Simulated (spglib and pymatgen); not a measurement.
Simulated powder pattern, Cu Kα1, λ = 1.54056 Å (kinematic, ideal powder, no thermal factors, no anomalous dispersion; the 14 strongest lines at most, above 1 %, up to 2θ = 90°):

| 2θ (°) | I/Imax (%) |
|---|---|
| 13.08 | 10 |
| 28.74 | 100 |
| 36.97 | 61 |
| 39.95 | 13 |
| 44.91 | 42 |
| 47.99 | 13 |
| 54.19 | 17 |
| 59.52 | 15 |
| 60.81 | 11 |
| 61.65 | 21 |
| 72.94 | 16 |
| 75.27 | 6.2 |
| 77.55 | 14 |
| 82.83 | 6.8 |

**Question.** To which candidate does the pattern belong?
A) Zn3(PO4)2, C2/c (No. 15), a = 8.1900 Å, b = 5.6410 Å, c = 14.9658 Å, α = γ = 90.00°, β = 104.93°
B) Zn3(PO4)2, P2₁/c (No. 14), a = 5.0371 Å, b = 8.4390 Å, c = 8.6427 Å, α = γ = 90.00°, β = 119.85°
C) YbZnSn, P6₃mc (No. 186), a = b = 4.6619 Å, c = 7.4560 Å, α = β = 90.00°, γ = 120.00°
D) Yb(ZnP)2, P-3m1 (No. 164), a = b = 4.0336 Å, c = 6.7638 Å, α = β = 90.00°, γ = 120.00°

**Answer.** D, Yb(ZnP)2, P-3m1 (No. 164), a = b = 4.0336 Å, c = 6.7638 Å, α = β = 90.00°, γ = 120.00°

Other candidates: Zn3(PO4)2, DFT-relaxed, Materials Project mp-557920; YbZnSn, DFT-relaxed, Materials Project mp-11831; Zn3(PO4)2, DFT-relaxed, Materials Project mp-31005.

Coordinates from mp-9582 of the Materials Project (computed, not measured). (spglib and pymatgen; tolerance 0.01 Å.)
